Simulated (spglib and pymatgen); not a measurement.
# Be₁₂Fe: one structure

```yaml
crystal:
  lattice:
    - [-3.58493, 3.58493, 2.06207]
    - [3.58493, -3.58493, 2.06207]
    - [3.58493, 3.58493, -2.06207]
  atoms:
    - { symbol: Be, position: [0.00000, 0.00000, 0.50000] }
    - { symbol: Be, position: [0.00000, 0.50000, 0.00000] }
    - { symbol: Be, position: [0.50000, 0.50000, 0.50000] }
    - { symbol: Be, position: [0.50000, 0.00000, 0.00000] }
    - { symbol: Be, position: [0.34667, 0.00000, 0.34667] }
    - { symbol: Be, position: [0.65333, 0.00000, 0.65333] }
    - { symbol: Be, position: [0.00000, 0.65333, 0.65333] }
    - { symbol: Be, position: [0.00000, 0.34667, 0.34667] }
    - { symbol: Be, position: [0.28647, 0.50000, 0.78647] }
    - { symbol: Be, position: [0.71353, 0.50000, 0.21353] }
    - { symbol: Be, position: [0.50000, 0.71353, 0.21353] }
    - { symbol: Be, position: [0.50000, 0.28647, 0.78647] }
    - { symbol: Fe, position: [0.00000, 0.00000, 0.00000] }
```

**Question.** Give it as an XYZ file.

**Answer.** 
```xyz
13
Lattice="-3.5849 3.5849 2.0621 3.5849 -3.5849 2.0621 3.5849 3.5849 -2.0621" Properties=species:S:1:pos:R:3 pbc="T T T"
Be     1.7925     1.7925    -1.0310
Be     1.7925    -1.7925     1.0310
Be     1.7925     1.7925     1.0310
Be    -1.7925     1.7925     1.0310
Be     0.0000     2.4856     0.0000
Be     0.0000     4.6843     0.0000
Be     4.6843     0.0000     0.0000
Be     2.4856     0.0000     0.0000
Be     3.5849     2.0539     0.0000
Be     0.0000     1.5310     2.0621
Be     1.5310     0.0000     2.0621
Be     2.0539     3.5849     0.0000
Fe     0.0000     0.0000     0.0000
```

Coordinates from mp-1104104 of the Materials Project (computed, not measured). By spglib and pymatgen, symprec 0.01 Å.
